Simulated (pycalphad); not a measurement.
Source of the numbers: pycalphad with the COST 507 light-alloy database (1999); pressure 1 atm. No gas phase is included, though pure Mg would boil below 1650 K. The data set is of 1999 and partly superseded. The system is extrapolated from its subsystems; higher-order compounds may be missing. Diffusion is slow at the low end, where real alloys seldom reach equilibrium.

Task: How does the equilibrium phase assembly of Al-5.64Fe-0.57Cu-5.85Mg (at.%) change on cooling from 1650 K to 370 K?

Result: 
| T (K) | phases above | phases below |
|---|---|---|
| 1237.8 | LIQUID | AL13FE4 + LIQUID |
| 891.4 | AL13FE4 + LIQUID | AL13FE4 + FCC_A1 + LIQUID |
| 782.2 | AL13FE4 + FCC_A1 + LIQUID | AL13FE4 + FCC_A1 |
| 739.5 | AL13FE4 + FCC_A1 | AL13FE4 + FCC_A1 + SPHASE |
| 675.3 | AL13FE4 + FCC_A1 + SPHASE | AL13FE4 + FCC_A1 + SPHASE + TAU |
| 630.7 | AL13FE4 + FCC_A1 + SPHASE + TAU | AL13FE4 + FCC_A1 + TAU |
Changes were sought between steps of 40 K, so a narrower field can be missed.

Database names, with the compositions (at.%) that they take in these runs: AL13FE4: Al 76 Fe 24; SPHASE: Al 50 Cu 25 Mg 25; TAU: Al 52-56 Mg 39 Cu 4-9. FCC_A1 is fcc.
